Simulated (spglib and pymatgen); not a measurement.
Ho$_{3}$(AlNi$_{3}$)$_{2}$: cubic, a = 8.8242 Å, b = 8.8242 Å, c = 8.8242 Å, α = 90.00°, β = 90.00°, γ = 90.00°.

Q: Give the spacings of the planes (2 -2 3) and (1 2 -2) and the angle between them.

A: d(2 -2 3) = 2.140 Å, d(1 2 -2) = 2.941 Å, angle between normals 130.3°; both lie in the zone [-2 7 6].

Q: Compute d for (1 -1 3) and (2 1 -2) and their interplanar angle.

A: d(1 -1 3) = 2.661 Å, d(2 1 -2) = 2.941 Å, angle between normals 120.2°; both lie in the zone [-1 8 3].

Q: Compute d for (3 -2 1) and (1 -1 2) and their interplanar angle.

A: d(3 -2 1) = 2.358 Å, d(1 -1 2) = 3.602 Å, angle between normals 40.2°; both lie in the zone [-3 -5 -1].

The structure is the DFT-relaxed one (GGA, GGA+U or r2SCAN) of Materials Project entry mp-30791. By spglib and pymatgen, symprec 0.01 Å.
